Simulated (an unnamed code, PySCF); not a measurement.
Process, species as SMILES: [GeH3][c]1ccco1 [furan-2-ylgermane] + 5 C (CH4) + O (H2O) -> 2 C=C (C2H4) [ethene] + CC (C2H6) [ethane] + 2 CO (CH4O) [methanol] + [CH3][GeH3] [methylgermane]
Structures are relaxed separately at B3LYP-D3(BJ)/def2-TZVP in the unnamed code. Frequencies are from the unnamed code or PySCF. Unstable Hartree-Fock reference: [GeH3][c]1ccco1.

Quantity: bond separation energy (enthalpy at 298 K, with B3LYP-D3(BJ) rigid-rotor harmonic-oscillator terms), in kcal/mol. Correlated levels leave the core frozen unless marked. No spin-orbit coupling. The frozen core is the preceding noble-gas configuration, with the filled d and f shells of earlier blocks. Non-relativistic. CBS marks a two-point X^-3 extrapolation of the correlation energy; Hartree-Fock from the larger set. [CCSD(T)-MP2]/basis is that difference in the basis named.

| level | program | bond separation energy (kcal/mol) |
|---|---|---|
| BLYP-D4/def2-TZVPD | unnamed code + dftd4 | 50.6 |
| revPBE/def2-TZVPD | unnamed code | (withheld) |
| CAM-B3LYP-D4/def2-TZVPD | unnamed code + dftd4 | 48.1 |
| CAM-B3LYP/def2-TZVPD | unnamed code | 46.8 |
| wB97X/def2-TZVPD | unnamed code | 46.7 |
| RI-MP2/CBS(cc-pVTZ,cc-pVQZ)+[CCSD(T)-MP2]/cc-pVTZ | unnamed code | (withheld) |

Question: Fill in the missing entries.

Answer: 
- revPBE/def2-TZVPD, bond separation energy (kcal/mol): 51.5
- RI-MP2/CBS(cc-pVTZ,cc-pVQZ)+[CCSD(T)-MP2]/cc-pVTZ, bond separation energy (kcal/mol): 48.2
